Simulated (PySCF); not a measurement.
Gas-phase reaction: ZrOCl2 + 2 Cl + H2 → ZrCl4.H2O

Energies from PySCF (xtb for GFN2), thermal terms from the rigid-rotor harmonic-oscillator model, ideal gas at 1 bar. † marks an energy on the PBE0/def2-TZVP geometry and frequencies; other levels use their own. Open shells (unrestricted): Cl (multiplicity 2, electronic degeneracy 6); the rest are closed-shell singlets. GFN2 has no spin-polarisation term. Spin-orbit splitting is ignored; it lowers the true energy and changes the entropy of Cl. Zr: scalar-relativistic def2 core potential, no spin-orbit coupling. Adducts (ZrCl4.H2O) have no counterpoise correction, and HF, PBE, BLYP, B3LYP and PBE0 lack dispersion. ZrOCl2, ZrCl4.H2O: computed as isolated molecules; such fragments, hydroxides, amides, oligomers or adducts are transient or little studied in the gas. The harmonic model lacks anharmonicity and excited electronic states, which grow with temperature; levels with a mode under 35 cm⁻¹ are left out. Soft modes under 120 cm⁻¹ make the harmonic entropy rough for ZrOCl2, ZrCl4.H2O.

```
level               ΔE electronic, kJ  ΔH°(298 K), kJ  ΔS°(298 K), J/K  ΔG°(2000 K), kJ
------------------  -----------------  --------------  ---------------  ---------------
GFN2-xTB                        -1037           -1009             -345             -337
M06-2X/def2-TZVP†                -853            -821             -365             -105
PBE0/def2-TZVP                   -827            -796             -365              -80
r2SCAN/def2-TZVP†                -838            -807             -365              -91
ωB97X-V/def2-TZVP†               -831            -800             -365              -84
```
ΔH° is lowest at GFN2-xTB and highest at PBE0/def2-TZVP. No reference value is set beside these.
